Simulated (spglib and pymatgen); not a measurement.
Space group P4/mmm (No. 123); a = 4.240 Å, b = 4.240 Å, c = 5.822 Å, α = 90.00°, β = 90.00°, γ = 90.00°

```
atom  site  symmetry       x       y       z
----  ----  --------  ------  ------  ------
Ce      1a     4/mmm  0.0000  0.0000  0.0000
Mg      2e      mmm.  0.0000  0.5000  0.5000
Si      2h       4mm  0.5000  0.5000  0.1972
```

Question: How many optical modes are there at Γ, of which symmetry, and which show in IR and Raman spectra?

Answer: Point group 4/mmm, 5 atoms in the primitive cell, 15 modes. Γ = A1g + Eg + 3A2u + B2u + 4Eu. Acoustic: A2u + Eu. IR active: 2A2u + 3Eu. Raman active: A1g + Eg. Silent: B2u. (Labels as in phonopy's character tables, standard setting.)

The structure is the DFT-relaxed one (GGA, GGA+U or r2SCAN) of Materials Project entry mp-19865. Analysis: spglib and pymatgen, 0.01 Å.
